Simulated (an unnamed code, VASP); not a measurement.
## FeSb2 in two plane-wave programs

Aim: how closely do two programs agree when they are given the same cell, functional and k mesh?

Calculated with the unnamed code; plane waves, with VASP 6.6.1 beside it; single point at PBEsol, DFT+U and relaxation of the atoms at LDA, DFT+U.

**1. The structure**

Symmetry: Pnnm, No. 58, orthorhombic system. Conventional cell: a = 5.823 Å, b = 6.523 Å, c = 3.194 Å, α = 90.00°, β = 90.00°, γ = 90.00°. Nearest to Sb lie 3 Fe at 2.57 to 2.59 Å. Nearest to Fe lie 6 Sb at 2.57 to 2.59 Å. Farther neighbours are not listed.

Coordinates:

```
Sb Fe
1.0
     5.82300    0.00000    0.00000
     0.00000    6.52300    0.00000
     0.00000    0.00000    3.19400
Sb Fe
4 2
Cartesian
  1.8156 0.9374 1.5970
  4.0074 5.5856 1.5970
  4.7271 2.3241 0.0000
  1.0959 4.1989 0.0000
  2.9115 3.2615 1.5970
  0.0000 0.0000 0.0000
```

**2. VASP: single point, PBEsol, DFT+U**

With cell and atoms fixed, the geometry can't cause a difference; cores, projectors, grids and the points listed under the comparison can.

Lines of VASP's logs that name or quote its potential files are left out.

Contents of INCAR:

```
SYSTEM = FeSb2
PREC = Accurate
ENCUT = 400
EDIFF = 1E-05
NELM = 100
ISMEAR = 0
SIGMA = 0.05
LREAL = .FALSE.
ALGO = Normal
GGA = PS
NBANDS = 27
ISPIN = 2
MAGMOM = 0 0 0 0 3 3
LDAU = .TRUE.
LDAUTYPE = 2
LDAUL = -1 2
LDAUU = 0 5.3
LDAUJ = 0 0
LDAUPRINT = 1
LASPH = .TRUE.
LMAXMIX = 4
LORBIT = 11
LWAVE = .FALSE.
LCHARG = .FALSE.
KPAR = 4
```

Contents of POSCAR:

```
FeSb2
1.0
    5.8230000000      0.0000000000      0.0000000000
    0.0000000000      6.5230000000      0.0000000000
    0.0000000000      0.0000000000      3.1940000000
Sb Fe
4 2
Direct
    0.3118000000      0.1437000000      0.5000000000
    0.6882000000      0.8563000000      0.5000000000
    0.8118000000      0.3563000000      0.0000000000
    0.1882000000      0.6437000000      0.0000000000
    0.5000000000      0.5000000000      0.5000000000
    0.0000000000      0.0000000000      0.0000000000
```

Contents of KPOINTS:

```
Automatic mesh
0
Gamma
4 4 6
0 0 0
```

The projector-augmented-wave data sets are Sb and Fe (PBE family, release 64).

The run is started by

```console
mpirun -np 4 vasp_std
```

Numbers of over 12 decimals in the logs are rounded to 6 here.

What it wrote:

```text
[banner, memory and clock lines left out]
running    4 mpi-ranks, on    1 nodes
 distrk:  each k-point on    1 cores,    4 groups
 distr:  one band on    1 cores,    1 groups

 POSCAR found type information on POSCAR SbFe
 POSCAR found :  2 types and       6 ions
|                                                                             |
|               ----> ADVICE to this user running VASP <----                  |
|                                                                             |
|     You enforced a specific xc type in the INCAR file but a different       |
|     [... a line on the potential file left out ...]
|     I HOPE YOU KNOW WHAT YOU ARE DOING!                                     |
|                                                                             |

 LDA part: xc-table for (Slater+PW92), standard interpolation
 POSCAR, INCAR and KPOINTS ok, starting setup
 FFT: planning ... GRIDC
 FFT: planning ... GRID_SOFT
 FFT: planning ... GRID
 WAVECAR not read
 entering main loop
       N       E                     dE             d eps       ncg     rms          rms(c)
DAV:   1     0.209420638423E+03    0.20942E+03   -0.11652E+04  3888   0.986E+02
DAV:   2    -0.115470143944E+02   -0.22097E+03   -0.21212E+03  3975   0.251E+02
DAV:   3    -0.281127599159E+02   -0.16566E+02   -0.15492E+02  4978   0.799E+01
DAV:   4    -0.286635815698E+02   -0.55082E+00   -0.54067E+00  4692   0.143E+01
DAV:   5    -0.286802454158E+02   -0.16664E-01   -0.16645E-01  5065   0.266E+00    0.191E+01
DAV:   6    -0.319438277340E+02   -0.32636E+01   -0.39934E+01  4770   0.110E+02    0.307E+01
DAV:   7    -0.270792243129E+02    0.48646E+01   -0.19409E+01  4718   0.779E+01    0.710E+00
DAV:   8    -0.275481893563E+02   -0.46897E+00   -0.17497E+00  5633   0.101E+01    0.424E+00
DAV:   9    -0.277207874002E+02   -0.17260E+00   -0.48256E-01  5999   0.869E+00    0.174E+00
DAV:  10    -0.278478687942E+02   -0.12708E+00   -0.13970E-01  6070   0.328E+00    0.128E+00
DAV:  11    -0.279926470042E+02   -0.14478E+00   -0.18884E-01  6086   0.435E+00    0.993E-01
DAV:  12    -0.280573480949E+02   -0.64701E-01   -0.79407E-02  6037   0.283E+00    0.674E-01
DAV:  13    -0.281061120850E+02   -0.48764E-01   -0.54012E-02  6371   0.265E+00    0.465E-01
DAV:  14    -0.281370890759E+02   -0.30977E-01   -0.40474E-02  6161   0.194E+00    0.343E-01
[...]
DAV:  22    -0.281890418677E+02   -0.11495E-02   -0.52063E-03  6215   0.645E-01    0.601E-02
DAV:  23    -0.281901301549E+02   -0.10883E-02   -0.94267E-03  6240   0.866E-01    0.497E-02
DAV:  24    -0.281906560559E+02   -0.52590E-03   -0.20350E-03  6177   0.413E-01    0.428E-02
DAV:  25    -0.281909541443E+02   -0.29809E-03   -0.56336E-03  6081   0.684E-01    0.349E-02
DAV:  26    -0.281911178264E+02   -0.16368E-03   -0.51687E-04  5741   0.214E-01    0.176E-02
DAV:  27    -0.281911449539E+02   -0.27127E-04   -0.16705E-03  5832   0.373E-01    0.156E-02
DAV:  28    -0.281911788444E+02   -0.33891E-04   -0.35517E-04  5182   0.192E-01    0.624E-03
DAV:  29    -0.281911872135E+02   -0.83691E-05   -0.56389E-05  2828   0.889E-02
   1 F= -.28191187E+02 E0= -.28190071E+02  d E =-.223256E-02  mag=     4.9767
```

From OUTCAR (step 2):

```text
ion  position               nearest neighbor table
   1  0.312  0.144  0.500-   5 2.57   6 2.59   6 2.59   2 2.88   3 3.60   3 3.60   3 3.60   3 3.60
                             4 3.70   4 3.70   4 3.70   4 3.70
   2  0.688  0.856  0.500-   5 2.57   6 2.59   6 2.59   1 2.88   4 3.60   4 3.60   4 3.60   4 3.60
                             3 3.70   3 3.70   3 3.70   3 3.70
   3  0.812  0.356  0.000-   6 2.57   5 2.59   5 2.59   4 2.88   1 3.60   1 3.60   1 3.60   1 3.60
                             2 3.70   2 3.70   2 3.70   2 3.70
   4  0.188  0.644  0.000-   6 2.57   5 2.59   5 2.59   3 2.88   2 3.60   2 3.60   2 3.60   2 3.60
                             1 3.70   1 3.70   1 3.70   1 3.70
   5  0.500  0.500  0.500-   1 2.57   2 2.57   3 2.59   4 2.59   3 2.59   4 2.59
   6  0.000  0.000  0.000-   3 2.57   4 2.57   1 2.59   2 2.59   1 2.59   2 2.59

  LATTYP: Found a simple orthorhombic cell.
 ALAT       =     3.1940000000
 B/A-ratio  =     1.8231058234
 C/A-ratio  =     2.0422667502

 Subroutine GETGRP returns: Found  8 space group operations
 (whereof  4 operations were pure point group operations)

The static configuration has the point symmetry C_2h.
 The point group associated with its full space group is D_2h.

 Found     36 irreducible k-points:

   k-points           NKPTS =     36   k-points in BZ     NKDIM =     36   number of bands    NBANDS=     27

   dimension x,y,z NGX =    40 NGY =   48 NGZ =   24
   dimension x,y,z NGXF=    80 NGYF=   96 NGZF=   48

   ENCUT  =  400.0 eV  29.40 Ry    5.42 a.u.   9.50 10.64  5.21*2*pi/ulx,y,z

   NELECT =      36.0000    total number of electrons

 k-points in reciprocal lattice and weights: Automatic mesh
   0.00000000  0.00000000  0.00000000       0.010
   0.25000000  0.00000000  0.00000000       0.021
   0.50000000  0.00000000  0.00000000       0.010
   0.00000000  0.25000000  0.00000000       0.021
   0.25000000  0.25000000  0.00000000       0.042
   0.50000000  0.25000000  0.00000000       0.021
   0.00000000  0.50000000  0.00000000       0.010
   0.25000000  0.50000000  0.00000000       0.021
   0.50000000  0.50000000  0.00000000       0.010
[...]
0.25000000  0.50000000  0.50000000       0.021
   0.50000000  0.50000000  0.50000000       0.010

atom =   5  type =  2  l = 2

 onsite density matrix

spin component  1

  0.9163  0.0000  0.0038  0.0000  0.0056
  0.0000  0.9353  0.0000  0.0187  0.0000
  0.0038  0.0000  0.9454  0.0000 -0.0101
  0.0000  0.0187  0.0000  0.9018  0.0000
  0.0056  0.0000 -0.0101  0.0000  0.9153

spin component  2

  0.5211  0.0000  0.0256  0.0000  0.3088
  0.0000  0.0946  0.0000 -0.1803  0.0000
  0.0256  0.0000  0.1546  0.0000  0.1594
  0.0000 -0.1803  0.0000  0.5379  0.0000
  0.3088  0.0000  0.1594  0.0000  0.5225

 occupancies and eigenvectors

  o =  0.0305  v =  0.0000  0.0000  0.0000  0.0000  0.0000  0.0000 -0.9423  0.0000 -0.3349 -0.0000      0.0000  0.0000  0.0000  0.0000  0.0000  0.0000  0.0000  0.0000  0.0000  0.0000
  o =  0.0698  v =  0.0000  0.0000  0.0000  0.0000  0.0000 -0.2852 -0.0000 -0.8264 -0.0000  0.4855      0.0000  0.0000  0.0000  0.0000  0.0000  0.0000  0.0000  0.0000  0.0000  0.0000
  o =  0.2728  v =  0.0000  0.0000  0.0000  0.0000  0.0000 -0.6814 -0.0000  0.5310 -0.0000  0.5037      0.0000  0.0000  0.0000  0.0000  0.0000  0.0000  0.0000  0.0000  0.0000  0.0000
  o =  0.6020  v =  0.0000  0.0000  0.0000  0.0000  0.0000  0.0000  0.3349 -0.0000 -0.9423 -0.0000      0.0000  0.0000  0.0000  0.0000  0.0000  0.0000  0.0000  0.0000  0.0000  0.0000
  o =  0.8555  v =  0.0000  0.0000  0.0000  0.0000  0.0000 -0.6740  0.0000 -0.1872 -0.0000 -0.7146      0.0000  0.0000  0.0000  0.0000  0.0000  0.0000  0.0000  0.0000  0.0000  0.0000
[...]
o =  0.0698  v =  0.0000  0.0000  0.0000  0.0000  0.0000  0.2852 -0.0000 -0.8264  0.0000  0.4855      0.0000  0.0000  0.0000  0.0000  0.0000  0.0000  0.0000  0.0000  0.0000  0.0000
  o =  0.2728  v =  0.0000  0.0000  0.0000  0.0000  0.0000 -0.6814 -0.0000 -0.5310  0.0000 -0.5037      0.0000  0.0000  0.0000  0.0000  0.0000  0.0000  0.0000  0.0000  0.0000  0.0000
  o =  0.6020  v =  0.0000  0.0000  0.0000  0.0000  0.0000 -0.0000 -0.3349 -0.0000 -0.9423 -0.0000      0.0000  0.0000  0.0000  0.0000  0.0000  0.0000  0.0000  0.0000  0.0000  0.0000
  o =  0.8555  v =  0.0000  0.0000  0.0000  0.0000  0.0000 -0.6740  0.0000  0.1872  0.0000  0.7146      0.0000  0.0000  0.0000  0.0000  0.0000  0.0000  0.0000  0.0000  0.0000  0.0000
  o =  0.8934  v =  0.0000 -0.4086  0.0000 -0.9127  0.0000  0.0000  0.0000  0.0000  0.0000  0.0000      0.0000  0.0000  0.0000  0.0000  0.0000  0.0000  0.0000  0.0000  0.0000  0.0000
  o =  0.9074  v =  0.5931 -0.0000  0.2628  0.0000  0.7611  0.0000  0.0000  0.0000  0.0000  0.0000      0.0000  0.0000  0.0000  0.0000  0.0000  0.0000  0.0000  0.0000  0.0000  0.0000
  o =  0.9210  v =  0.8025  0.0000 -0.1163 -0.0000 -0.5852  0.0000  0.0000  0.0000  0.0000  0.0000      0.0000  0.0000  0.0000  0.0000  0.0000  0.0000  0.0000  0.0000  0.0000  0.0000
  o =  0.9436  v =  0.0000 -0.9127  0.0000  0.4086 -0.0000  0.0000  0.0000  0.0000  0.0000  0.0000      0.0000  0.0000  0.0000  0.0000  0.0000  0.0000  0.0000  0.0000  0.0000  0.0000
  o =  0.9487  v =  0.0652 -0.0000 -0.9578  0.0000  0.2799  0.0000  0.0000  0.0000  0.0000  0.0000      0.0000  0.0000  0.0000  0.0000  0.0000  0.0000  0.0000  0.0000  0.0000  0.0000

 average (electrostatic) potential at core
       1 -83.6288       2 -83.6288       3 -83.6288       4 -83.6288       5 -40.3628
       6 -40.3628

 E-fermi :   8.8863

 spin component 1
 k-point     1 :       0.0000    0.0000    0.0000
  band No.  band energies     occupation
    ...
     15       4.7126      1.00000
     16       4.9656      1.00000
     17       5.3882      1.00000
     18       6.1159      1.00000
     19       6.9631      1.00000
     20      10.4163      0.00000
     21      11.3882      0.00000
     22      12.2091      0.00000
     23      12.8280      0.00000
     24      13.2843      0.00000
    ...

 k-point     2 :       0.2500    0.0000    0.0000
  band No.  band energies     occupation
    ...
     15       4.5641      1.00000
     16       4.7622      1.00000
     17       5.4930      1.00000
     18       7.5684      1.00000
     19       8.2600      1.00000
     20      10.7918      0.00000
     21      10.8880      0.00000
     22      11.5002      0.00000
     23      11.9643      0.00000
     24      13.1519      0.00000
    ...

 k-point     3 :       0.5000    0.0000    0.0000
  band No.  band energies     occupation
    ...
     14       4.2991      1.00000
     15       4.8067      1.00000
     16       4.8067      1.00000
     17       6.8980      1.00000
     18       6.8980      1.00000
     19      10.4901      0.00000
     20      10.4901      0.00000
     21      10.9559      0.00000
     22      10.9559      0.00000
     23      11.8237      0.00000
    ...

 k-point     4 :       0.0000    0.2500    0.0000
  band No.  band energies     occupation
    ...
     15       4.3278      1.00000
     16       4.8561      1.00000
     17       5.3923      1.00000
     18       7.2862      1.00000
     19       7.6463      1.00000
     20       9.4480      0.00000
     21      10.6795      0.00000
     22      11.5323      0.00000
     23      12.1820      0.00000
     24      12.4527      0.00000
    ...

 k-point     5 :       0.2500    0.2500    0.0000
  band No.  band energies     occupation
    ...
     14       4.3254      1.00000
     15       4.5882      1.00000
     16       5.2490      1.00000
     17       5.6569      1.00000
     18       6.5946      1.00000
     19       8.9838      0.00290
     20       9.6582      0.00000
     21      10.4367      0.00000
     22      11.0382      0.00000
     23      12.0471      0.00000
    ...

 k-point     6 :       0.5000    0.2500    0.0000
  band No.  band energies     occupation
    ...
     14       4.3054      1.00000
     15       5.0133      1.00000
     16       5.0133      1.00000
     17       6.8521      1.00000
     18       6.8521      1.00000
     19       8.9745      0.00630
     20       8.9745      0.00630
     21      11.0530      0.00000
     22      11.0530      0.00000
     23      12.0279      0.00000
    ...

  Total        5.6055457      8.2353868      7.0188573      0.0000000      0.0000000      0.0000000
  in kB       74.0285772    108.7590749     92.6932080      0.0000000      0.0000000      0.0000000
  external PRESSURE =      91.8269534 kB  Pullay stress =       0.0000000 kB

  energy-cutoff  :      400.00
  volume of cell :      121.32
      direct lattice vectors                 reciprocal lattice vectors
     5.823000000  0.000000000  0.000000000     0.171732784  0.000000000  0.000000000
     0.000000000  6.523000000  0.000000000     0.000000000  0.153303695  0.000000000
     0.000000000  0.000000000  3.194000000     0.000000000  0.000000000  0.313087038

 POSITION                                       TOTAL-FORCE (eV/Angst)
 -----------------------------------------------------------------------------------
      1.81561      0.93736      1.59700         0.297578     -0.243837     -0.000000
      4.00739      5.58564      1.59700        -0.297578      0.243837      0.000000
      4.72711      2.32414      0.00000         0.297578      0.243837     -0.000000
      1.09589      4.19886      0.00000        -0.297578     -0.243837      0.000000
      2.91150      3.26150      1.59700         0.000000     -0.000000      0.000000
      0.00000      0.00000      0.00000         0.000000     -0.000000      0.000000
 -----------------------------------------------------------------------------------
    total drift:                               -0.000000      0.000000     -0.000000

  FREE ENERGIE OF THE ION-ELECTRON SYSTEM (eV)
  ---------------------------------------------------
  free  energy   TOTEN  =       -28.1911872135 eV

  energy  without entropy=      -28.1889546575  energy(sigma->0) =      -28.19007094

 total charge
# of ion       s       p       d       tot
------------------------------------------
    1        1.176   1.259   0.053   2.488
    2        1.176   1.259   0.053   2.488
    3        1.176   1.259   0.053   2.488
    4        1.176   1.259   0.053   2.488
    5        0.409   0.493   6.415   7.317
    6        0.409   0.493   6.415   7.317
--------------------------------------------------
tot          5.522   6.021  13.043  24.586

 magnetization (x)
# of ion       s       p       d       tot
------------------------------------------
    1        0.014  -0.102  -0.002  -0.090
    2        0.014  -0.102  -0.002  -0.090
    3        0.014  -0.102  -0.002  -0.090
    4        0.014  -0.102  -0.002  -0.090
    5        0.024   0.004   2.779   2.807
    6        0.024   0.004   2.779   2.807
--------------------------------------------------
tot          0.101  -0.398   5.551   5.255

[... 6 further parts left out ...]
```

The run ends at a pressure of 9.18 GPa, with forces up to 0.38 eV/Å.

(Continued in part 2 of 2.)

[Lines on the potential files, build, host, timing and source positions are cut from VASP's logs without a mark.]

[Logs are printed without paths, hosts, clocks, repeated set-up lines and the standing remarks that a program may print on its own settings, such as how far it seeks lower states.]

[Hosts, paths, dates, database ids (printed as entryN), source tags and the programs' standing remarks are cut or masked in the printed files.]
